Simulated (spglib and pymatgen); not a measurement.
TaBe2 in Fd-3m

Space group Fd-3m, origin choice 1 (No. 227); a = b = c = 6.5117 Å, α = β = γ = 90.00°

| atom | site | symmetry | x | y | z |
|---|---|---|---|---|---|
| Ta | 8b | -43m | 0.5000 | 0.5000 | 0.5000 |
| Be | 16c | .-3m | 0.1250 | 0.1250 | 0.1250 |

Q: Describe the stacking of atomic layers parallel to (001) and the surface mesh of an ideal cut.

A: Surface mesh 4.604 Å × 4.604 Å, angle 90.0°, area 21.20 Å². The stacking repeats (up to a lateral shift) every 3.256 Å. Layers (atoms within 0.1 Å grouped), per mesh:

| layer | height (Å) | atoms | gap to next (Å) |
|---|---|---|---|
| 1 | 0.00 | Ta | 0.81 |
| 2 | 0.81 | Be2 | 0.81 |
| 3 | 1.63 | Ta | 0.81 |
| 4 | 2.44 | Be2 | 0.81 |

Structure: Materials Project mp-2676, relaxed with DFT. Worked out with spglib and pymatgen to 0.01 Å.
